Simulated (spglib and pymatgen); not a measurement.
Total pair distribution g(r) of the ideal crystal, all pairs weighted alike, broadened by a Gaussian of σ = 0.08 Å:

(r (Å), g(r)): (2.5, 0.00); (2.6, 0.03); (2.7, 0.19); (2.8, 0.48); (2.9, 1.48); (3.0, 3.28); (3.1, 3.70); (3.2, 2.59); (3.3, 1.92); (3.4, 1.70); (3.5, 1.14); (3.6, 1.21); (3.7, 1.25); (3.8, 0.82); (3.9, 0.59); (4.0, 0.84); (4.1, 1.01); (4.2, 1.00); (4.3, 1.23); (4.4, 0.98); (4.5, 0.89); (4.6, 0.62); (4.7, 0.25); (4.8, 0.21); (4.9, 0.27); (5.0, 0.36); (5.1, 0.45); (5.2, 0.73); (5.3, 0.85); (5.4, 0.85); (5.5, 0.77); (5.6, 0.93); (5.7, 1.26); (5.8, 2.25); (5.9, 2.43); (6.0, 1.63)

Q: Which structure gives this pair distribution?
A) AgPt4, R-3m, hexagonal axes (No. 166), a = b = 2.7701 Å, c = 35.2484 Å, α = β = 90.00°, γ = 120.00°
B) TiPt3, P6₃/mmc (No. 194), a = b = 5.5737 Å, c = 4.4908 Å, α = β = 90.00°, γ = 120.00°
C) OsPt4, R-3m, hexagonal axes (No. 166), a = b = 2.7964 Å, c = 34.1334 Å, α = β = 90.00°, γ = 120.00°
D) Eu5Pt4, Pnma (No. 62), a = 7.7556 Å, b = 15.2854 Å, c = 7.9366 Å, α = β = γ = 90.00°

A: D, Eu5Pt4, Pnma (No. 62), a = 7.7556 Å, b = 15.2854 Å, c = 7.9366 Å, α = β = γ = 90.00°

Other candidates: OsPt4, DFT-relaxed, Materials Project mp-1220039; AgPt4, DFT-relaxed, Materials Project mp-1229032; TiPt3, DFT-relaxed, Materials Project mp-972220.

Structure: Materials Project mp-1196458, relaxed with DFT. (spglib and pymatgen; tolerance 0.01 Å.)
